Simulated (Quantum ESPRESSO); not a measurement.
A user runs Quantum ESPRESSO on HgTe (F-43m, 2 atoms in the cell) and asks whether the run is sound. The aim is a self-consistent single point with DFT, PBE, plane waves, GBRV 1.5 ultrasoft (PBE) pseudopotentials.

Cell that was meant: a = 4.7039 Å, b = 4.7039 Å, c = 4.7039 Å, α = 60.00°, β = 60.00°, γ = 60.00°.

Part of the input:

```fortran
    celldm(1) = 8.889123906,
    nat = 2,
    ntyp = 2,
    ecutwfc = 20,
    ecutrho = 100,
    occupations = 'smearing',
    smearing = 'marzari-vanderbilt',
    degauss = 0.0036749,
```

The program printed (abridged):

```
     Message from routine setup:
     using ibrav=0 with symmetry is DISCOURAGED, use correct ibrav instead
     G-vector sticks info
   [... lines left out ...]
        k(    1) = (   0.0000000   0.0000000   0.0000000), wk =   0.0015026
        k(    2) = (   0.0642824   0.0642824  -0.0642824), wk =   0.0120210
        k(    3) = (   0.1285649   0.1285649  -0.1285649), wk =   0.0120210
   [... 53 lines left out ...]

     Dense  grid:     8393 G-vectors     FFT dimensions: (  30,  30,  30)

     Smooth grid:     5985 G-vectors     FFT dimensions: (  25,  25,  25)

     Initial potential from superposition of free atoms

     starting charge      17.9997, renormalised to      18.0000
     Self-consistent Calculation

     iteration #  1     ecut=    20.00 Ry     beta= 0.40

     Threshold (ethr) on eigenvalues was too large:
     Diagonalizing with lowered threshold

     total energy              =    -134.28556857 Ry
     estimated scf accuracy    <       0.04839484 Ry

     iteration #  2     ecut=    20.00 Ry     beta= 0.40

     total energy              =    -134.29543147 Ry
     estimated scf accuracy    <       0.00526541 Ry

     iteration #  3     ecut=    20.00 Ry     beta= 0.40

     total energy              =    -134.29562792 Ry
     estimated scf accuracy    <       0.00122866 Ry

   [... 7 blocks of this kind left out ...]

     iteration # 11     ecut=    20.00 Ry     beta= 0.40

     total energy              =    -134.29571896 Ry
     estimated scf accuracy    <          1.8E-10 Ry

     iteration # 12     ecut=    20.00 Ry     beta= 0.40
     End of self-consistent calculation

     the Fermi energy is     5.0112 ev

!    total energy              =    -134.29571896 Ry
     estimated scf accuracy    <          1.2E-12 Ry
     smearing contrib. (-TS)   =       0.00001976 Ry
     internal energy E=F+TS    =    -134.29573872 Ry

     convergence has been achieved in  12 iterations

     Forces acting on atoms (cartesian axes, Ry/au):

     atom    1 type  1   force =     0.00000000    0.00000000    0.00000000
     atom    2 type  2   force =     0.00000000    0.00000000   -0.00000000

     Total force =     0.000000     Total SCF correction =     0.000000

          total   stress  (Ry/bohr**3)                   (kbar)     P=      -12.31
  -0.00008369   0.00000000  -0.00000000          -12.31        0.00       -0.00
   0.00000000  -0.00008369   0.00000000            0.00      -12.31        0.00
   0.00000000   0.00000000  -0.00008369            0.00        0.00      -12.31

   JOB DONE.
```

Question: Is anything amiss in this input, and did it matter?

Answer: The run is not sound. The fault is an energy in the wrong unit. A bare number is read in the key's own unit, and eV, Ry (13.6 eV) and Ha (27.2 eV) lie far apart, so the setting ends up far from the one that was meant. To fix it, convert the value to the unit that the key expects. The run converged in 12 iterations without an error; against the sound input the free energy goes up by 28.9 meV/atom and the pressure goes from 0.19 to -1.23 GPa.

The sound input it was made from differs as follows (other fixes are possible):
```diff
-    ecutwfc = 20,
-    ecutrho = 100,
+    ecutwfc = 40,
+    ecutrho = 200,
```

With that input, the run converged in 11 iterations: free energy E − TS -1827.2442 eV; Fermi level (on the code's own zero) 5.01 eV; pressure 0.19 GPa (DFT, PBE, plane waves, GBRV 1.5 ultrasoft (PBE) pseudopotentials).

On the sound input: the starting cell comes from a database of computed structures (which also holds hypothetical and non-ambient phases and stackings), without a prior relaxation at this level. Its lattice was rescaled by a random factor within 2.5 % of one. The run gives no clean gap (levels at the Fermi energy touch, overlap or are partly filled at this smearing), which alone does not show that the compound is a metal.
